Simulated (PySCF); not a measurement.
Gas-phase reaction: 4 (CH3)2Si + 2 C3H3 (propargyl) ⇌ 2 Si2C + 3 C4H10 (isobutane)

Computed with PySCF (xtb for GFN2) and rigid-rotor harmonic-oscillator thermochemistry at 1 bar. S°(298 K) at PBE0/def2-TZVP differs from the NASA 1993 table for Si2C (+23 J/mol/K); whether the harmonic model or the table's entry is off was not settled. † marks an energy on the PBE0/def2-TZVP geometry and frequencies; other levels use their own. MP2 freezes the core. 6-31G* has spherical d functions here. Open shells (unrestricted): C3H3 (propargyl) (multiplicity 2); the rest are closed-shell singlets. GFN2 has no spin-polarisation term. B3LYP is the form with VWN-RPA correlation. No R ln 2 is added for the mirror-image form of (CH3)2Si. (CH3)2Si: computed as isolated molecules; such fragments, hydroxides, amides, oligomers or adducts are transient or little studied in the gas. MP2 isn't extrapolated to the basis-set limit; its ΔH°(298 K) is -756.8 kJ in def2-SVP and -697.4 kJ in def2-TZVPP. The harmonic model lacks anharmonicity and excited electronic states, which grow with temperature; levels with a mode under 35 cm⁻¹ are left out. Internal rotation in (CH3)2Si, C4H10 (isobutane) is treated as a harmonic vibration of one conformer, which makes the entropy rough. Warning, point group unlike the PBE0 one: Si2C (B3LYP/6-31G*, GFN2-xTB, HF/6-31G*). Warning, spin contamination: C3H3 (propargyl) (HF/6-31G*, HF/def2-TZVP†, MP2/def2-SVP†).

ΔH° and ΔS° at 298 K: B3LYP/6-31G* -580 kJ, -319 J/K; GFN2-xTB -551 kJ, -328 J/K; HF/6-31G* -408 kJ, -338 J/K; HF/def2-TZVP† -356 kJ, -287 J/K; MP2/def2-SVP† -757 kJ, -287 J/K; r2SCAN/def2-TZVP† -505 kJ, -287 J/K.

Task: With the heat capacities included, give log10 K (1 bar) at 500, 800, 1000, 2000, 2500 K from B3LYP/6-31G*, GFN2-xTB, HF/6-31G*, HF/def2-TZVP†, MP2/def2-SVP†, r2SCAN/def2-TZVP†.

Result: 
```
T (K)  B3LYP/6-31G*  GFN2-xTB  HF/6-31G*  HF/def2-TZVP†  MP2/def2-SVP†  r2SCAN/def2-TZVP†
-----  ------------  --------  ---------  -------------  -------------  -----------------
500            43.5      40.0       24.5           21.8           63.6               37.3
800            20.0      17.8        7.7            6.9           33.0               16.6
1000           12.1      10.3        1.9            1.8           22.7                9.5
2000           -3.8      -4.6       -9.6           -8.5            2.0               -4.6
2500           -6.9      -7.5      -11.8          -10.5           -2.2               -7.4
```
